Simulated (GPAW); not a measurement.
# N K ELNES/XANES of rock-salt (TiN)₁₋ₓ(ZrN)ₓ at x = 0.25 from DFT, part 3 of 3

What does the N K edge look like in rock-salt (TiN)₁₋ₓ(ZrN)ₓ at x = 0.25?

GPAW 26.7.0; X-ray absorption from dipole matrix elements to empty bands, plane-wave PAW PBE.

So far. Step 5 (Spectrum with XCH, N atom 2): Main maxima below 24 eV (height): 1.9 eV (1.93), 6.8 eV (1.48), 11.9 eV (1.46) and 17.2 eV (0.56). A K edge sees empty p states; the first features are N p mixed into the empty d states of the Ti and Zr neighbours, and the broad ones above probably into the cations' higher empty bands. Step 5 (Spectrum with XCH, N atom 2): The total-energy difference is 405.33 eV.

### Step 7. Spectrum with XCH, Ti atom 1

The holes are 6.1 Å apart. The excited electron is kept in the cell, where it fills the lowest empty states and screens the hole. After the field has converged, empty bands are computed with the density fixed and the dipole matrix elements are summed.

The absorber has 6 N at 2.16 Å (octahedral).

The input, xas.py:

```python
import numpy as np
from ase import Atoms
from ase.parallel import parprint, paropen
from gpaw import GPAW, PW, FermiDirac, Mixer, MixerDif, setup_paths
from gpaw.test import gen
setup_paths.insert(0, '.')
gen('Ti', name='fch1s', xcname='PBE', corehole=(1, 0, 1), write_xml=True)
from gpaw.mpi import world
world.barrier()

atoms = Atoms('TiNTiNTiNTiNTiNZrNZrNTiN',
    cell=[[0, 4.3245, 4.3245],
     [4.3245, 0, 4.3245],
     [4.3245, 4.3245, 0]],
    scaled_positions=[[0.9998937, 0.9996935, 0.0002783],
     [0.7615409, 0.2493937, 0.2502183],
     [0.0000522, 0.9992615, 0.5000614],
     [0.7554979, 0.2437705, 0.7448216],
     [0.999983, 0.499658, 0.9999361],
     [0.755582, 0.7438613, 0.244638],
     [0.9997362, 0.4993825, 0.4994682],
     [0.7613656, 0.7492998, 0.7502217],
     [0.5004336, 0.9991591, 0.0009055],
     [0.2388893, 0.2492863, 0.2501774],
     [0.4998769, 0.9993378, 0.5003624],
     [0.244506, 0.2549676, 0.755757],
     [0.5000313, 0.4994313, 0.0000738],
     [0.2444108, 0.7548977, 0.2559215],
     [0.5002825, 0.4989962, 0.5002313],
     [0.2390407, 0.7493999, 0.7501472]],
    pbc=True)
atoms.calc = calc = GPAW(legacy_gpaw=True, mode=PW(500, force_complex_dtype=True), xc='PBE', setups={0: 'fch1s'},
    kpts={'size': (4, 4, 4), 'gamma': True}, occupations=FermiDirac(0.1),
    charge=-1, mixer=Mixer(0.1, 5, 50), maxiter=150,
    convergence={'density': 0.0001, 'eigenstates': 1e-6}, txt='scf.txt')
energy = atoms.get_potential_energy() + calc.get_reference_energy()
ef = calc.get_fermi_level()
out = dict(energy=energy, fermi=ef, forces=atoms.get_forces().tolist())
parprint(f'all-electron energy {energy:.4f} eV, Fermi level {ef:.4f} eV')
ev = np.array([[calc.get_eigenvalues(k, s) for k in range(len(calc.get_ibz_k_points()))] for s in range(calc.get_number_of_spins())])
out['homo'], out['lumo'], out['counts'] = ev[ev < ef].max(), ev[ev > ef].min(), sorted(set((ev < ef).sum((0, 2)).tolist()))
out['filled'] = (ev[:, 0] < ef).sum(1).tolist()

from ase.units import Ha
from gpaw.xas import dipole_matrix_elements
nb = int(calc.get_number_of_electrons() / 2) + 125
top, nb = nb, nb + 8 + nb // 12
nscf = calc.fixed_density(kpts={'size': (6, 6, 6), 'gamma': True}, nbands=nb,
    convergence={'bands': top, 'eigenstates': 5e-3}, maxiter=60, txt='nscf.txt')
cell = atoms.cell.array
ops = [cell.T @ U.T @ np.linalg.inv(cell.T) for U in nscf.wfs.kd.symmetry.op_scc]
E = np.arange(-6, 30, 0.1)
fwhm = np.interp(E, [4, 25], [0.94, 3.5])
Y, X, zero, highest = 0, 0, 1e9, 1e9
for spin in range(nscf.get_number_of_spins()):
    wfs = nscf.wfs
    mine = wfs.bd.get_slice()  # this rank's bands
    A = dipole_matrix_elements(wfs.setups[0])
    eps = np.zeros((wfs.kd.nibzkpts, nb))
    d = np.zeros((3, A.shape[1], wfs.kd.nibzkpts, nb), complex)
    for kpt in wfs.kpt_u:
        if kpt.s == spin and 0 in kpt.P_ani:
            eps[kpt.k, mine] = kpt.eps_n * Ha
            d[:, :, kpt.k, mine] = (kpt.weight * wfs.nspins / 2) ** 0.5 * np.inner(A, kpt.P_ani[0])
    world.sum(eps)
    world.sum(d)
    T = np.einsum('amkn,bmkn->abkn', d, d.conj()).real
    T = sum(np.einsum('ai,ijkn,bj->abkn', R, T, R) for R in ops) / len(ops)
    empty = eps > ef
    zero, highest = min(zero, eps[empty].min()), min(highest, eps[:, top - 1].min())
    lines = [(eps, T, empty)] if spin == 0 else lines + [(eps, T, empty)]
for eps, T, empty in lines:
    f = np.einsum('aakn->akn', T).reshape(3, -1)
    x = eps.ravel() - zero
    w = np.interp(x, E, fwhm) / 2.35482
    g = np.exp(-0.5 * ((E[:, None] - x) / w) ** 2) / (w * (2 * np.pi) ** 0.5)
    Y = Y + (f * empty.ravel()) @ g.T
    X = X + (f * ~empty.ravel()) @ g.T
out.update(E=E.round(2).tolist(), xas=Y.tolist(), xes=X.tolist(), zero=zero, valid=highest - zero, nk=len(eps), nb=nb)
for i in range(0, len(E), 10):
    parprint(f'{E[i]:7.2f}', *(f'{v:10.3e}' for v in Y[:, i]))
import json
with paropen('out.json', 'w') as f:
    json.dump(out, f)
```

Started as:

```console
$ OMP_NUM_THREADS=1 mpirun -n 4 gpaw python xas.py
```

Numbers of over 12 decimals in the logs are rounded to 6 here.

The log of the run:

```text
Input parameters:
  charge: -1
  convergence: {density: 0.0001,
                eigenstates: 1e-06}
  kpts: {gamma: True,
         size: (4, 4, 4)}
  maxiter: 150
  mixer: {backend: pulay,
          beta: 0.1,
          method: separate,
          nmaxold: 5,
          weight: 50}
  mode: {ecut: 500.0,
         force_complex_dtype: True,
         name: pw}
  occupations: {fixmagmom: False,
[...]
*d    :     0.343888
--------------------------------

Diagonalizing with gridspacing h=0.050

state   all-electron     PAW
-------------------------------
3s:      -2.998602    -2.998884
3p:      -2.109826    -2.110472
3d:      -0.656112    -0.656704
*f:                   -0.028297
-------------------------------
all-electron energy -342145.2128 eV, Fermi level 12.4345 eV
[...]
28.00  4.781e-07  4.855e-07  4.855e-07
  29.00  4.844e-07  5.097e-07  5.096e-07
[key lines of the parts left out:]
Converged after 21 iterations.
Dipole moment: (0.166163, -0.096556, 0.344433) |e|*Ang
Free energy:   -155.926943
Fermi level: 12.43452
```

Wall time 10 min (4 MPI ranks of Arm Neoverse V1, shared host); peak memory 1.1 GiB.

The Ti K spectrum, Ti atom 1, excited-electron core hole (neutral cell) (energy from the lowest empty level; intensity scaled to a mean of 1 over the first 20 eV):

```csv
E (eV),isotropic,ε ∥ x,ε ∥ y
-2.0,0.00,0.00,0.00
-1.0,0.00,0.00,0.00
0.0,0.01,0.01,0.01
1.0,0.06,0.07,0.06
2.0,0.13,0.12,0.13
3.0,0.26,0.27,0.25
4.0,0.38,0.37,0.39
5.0,0.10,0.09,0.10
6.0,0.30,0.30,0.30
7.0,0.62,0.59,0.63
8.0,0.85,0.92,0.82
9.0,0.82,0.98,0.74
10.0,0.82,0.89,0.78
11.0,0.95,0.78,1.04
12.0,1.29,0.99,1.43
13.0,1.72,1.70,1.73
14.0,1.93,2.13,1.83
15.0,2.02,2.11,1.98
16.0,2.17,2.17,2.17
17.0,2.13,2.16,2.11
18.0,1.68,1.73,1.65
19.0,1.22,1.24,1.21
20.0,1.00,0.98,1.01
21.0,0.92,0.88,0.94
22.0,0.86,0.83,0.87
23.0,0.81,0.80,0.82
24.0,0.84,0.84,0.84
25.0,0.94,0.94,0.95
26.0,1.03,1.03,1.04
27.0,1.05,1.05,1.05
28.0,1.05,1.04,1.06
29.0,1.09,1.06,1.11
```

Main maxima below 29 eV (height): 3.8 eV (0.40), 8.3 eV (0.86) and 16.4 eV (2.20). A K edge sees empty p states. The first eV above the zero hold little dipole weight, as the lowest empty bands are of d character; the main edge, of 4p character, rises through 0.6 near 7 eV above the zero.

The total-energy difference is 4984.00 eV. One term is added: -22.82 eV, since the hole is spin-paired here and a spin-polarised one costs that much less in the free atom (computed apart). The photon energy is then 4961.18 eV. The tabulated edge of the element is 4966 eV. The functional leaves an error of a few eV in such absolute values.

### Step 8. Results

```json
{
  "absorber and edge": "N K, atom 2 of the ground-state input (counted from 1)",
  "surroundings": "2 Ti at 2.11 Å, 2 Ti at 2.16 Å and 2 Zr at 2.21 Å (distorted octahedral)",
  "highest intensity below 16 eV": "1.9 eV above the zero, height 1.93",
  "photon energy of the zero, with the added terms": "397.5 eV (raw 405.3 eV; uncertain by a few eV)"
}
```

In words: The N K edge of atom 2, with 2 Ti at 2.11 Å, 2 Ti at 2.16 Å and 2 Zr at 2.21 Å (distorted octahedral), has its highest intensity of the first 16 eV at 1.9 eV above the zero, near 399 eV in photon energy (uncertain by a few eV), 1.9 times the mean level of the first 20 eV (Gaussian full width 0.9 eV up to 4 eV, rising linearly to 3.5 eV at 25 eV). At the N K edge of atom 2 polarisation matters most near 2.1 eV, where the curves differ by 1.5 on this scale. The holes are only 6.1 Å apart, so the shape is probably not converged with cell size; no larger cell was run here.

[Banner, clock and machine lines of the logs are left out without a mark of their own.]

[Logs are printed without paths, hosts, clocks, repeated set-up lines and the standing remarks that a program may print on its own settings, such as how far it seeks lower states.]

[Hosts, paths, dates, database ids (printed as entryN), source tags and the programs' standing remarks are cut or masked in the printed files.]

[Lists of maxima count a maximum above −3 eV only where it reaches 4 % of the highest in the window and stands out from its surroundings by 2 % of it (1.5 % where it reaches 55 %); shoulders and weaker maxima are passed over, and of the rest the first, up to two pre-edge ones and the few strongest are named.]
